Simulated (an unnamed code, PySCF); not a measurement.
Breaking a bond: CH, doublet.

Methods: ROMP2 = unnamed code with MP2 on ROHF/aug-cc-pVTZ, frozen core; UKS-B3LYP/6-311+G** = unrestricted B3LYP/6-311+G**, spherical d (PySCF); NEVPT4(SD) = FIC NEVPT4(SD) on CASSCF(5,5)/aug-cc-pVTZ, frozen core in the unnamed code.

Energies are in kcal/mol, each relative to the lowest point of its own curve between 0.93 and 1.35 Å, where full CI is lowest.

| R / Å | ROMP2 | UKS-B3LYP/6-311+G** | NEVPT4(SD) |
|---|---|---|---|
| 0.77 | 85.6 | 87.0 | 86.8 |
| 0.84 | 45.8 | 47.3 | 46.9 |
| 0.88 | 30.4 | 31.9 | 31.4 |
| 0.93 | 16.8 | 18.1 | 17.6 |
| 0.97 | 9.4 | 10.5 | 10.1 |
| 1.03 | 2.8 | 3.4 | 3.2 |
| 1.05 | 1.6 | 2.0 | 1.9 |
| 1.08 | 0.4 | 0.6 | 0.6 |
| 1.11 | 0.0 | 0.0 | 0.0 |
| 1.15 | ? | ? | 0.2 |
| 1.20 | ? | 1.4 | 1.6 |
| 1.28 | 7.0 | 5.5 | 5.8 |
| 1.35 | 12.6 | 10.4 | 10.7 |
| 1.44 | ? | 17.7 | 17.9 |
| 1.56 | ? | 28.2 | 27.9 |
| 1.71 | 47.0 | 41.4 | 39.9 |
| 1.89 | 63.2 | 55.7 | 52.3 |
| 2.10 | ? | 67.6 | 63.3 |
| 2.38 | — | 76.2 | 72.7 |
| 2.70 | — | 80.7 | 77.7 |
| 3.09 | — | 82.9 | 80.0 |
| 3.67 | — | 84.0 | 80.9 |

### Question
Some entries are withheld; supply them.

### Answer

- 1.15, ROMP2: 0.4
- 1.15, UKS-B3LYP/6-311+G**: 0.1
- 1.20, ROMP2: 2.2
- 1.44, ROMP2: 20.8
- 1.56, ROMP2: 32.5
- 2.10, ROMP2: 79.8

Dashes: no converged value, or the column stops at the first point that the program doubted or that broke a chosen test of continuity, which isn't proof of a fault.

The T1 diagnostic of CCSD on the restricted reference of ROMP2 exceeds 0.045 at 2.10 Å. The unrestricted determinant behind UKS-B3LYP/6-311+G** is spin-contaminated at 0.77 to 0.84, 1.89 to 3.67 Å (<S²> up to 1.7, against 0.75 for a pure doublet).
